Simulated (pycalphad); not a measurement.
# Phase fractions of Al-25.8Zn-6.991Sn (wt.%)

CALPHAD calculation (pycalphad, COST 507 light-alloy database (1999)), 1 atm. The database dates from 1999; later assessments differ in places, in temperatures and in the compounds included. Amounts are mole fractions of atoms.

```
T (°C)  liquid    fcc  hcp (Zn)  bct (Sn)
------  ------  -----  --------  --------
607      1.000      -         -         -
567      0.387  0.613         -         -
527      0.175  0.825         -         -
487      0.106  0.894         -         -
447      0.076  0.924         -         -
407      0.059  0.941         -         -
367      0.046  0.954         -         -
327      0.038  0.962         -         -
287      0.032  0.968         -         -
247      0.027  0.936     0.037         -
207      0.024  0.902     0.074         -
167          -  0.882     0.098     0.020
127          -  0.868     0.112     0.020
87           -  0.859     0.121     0.020
```
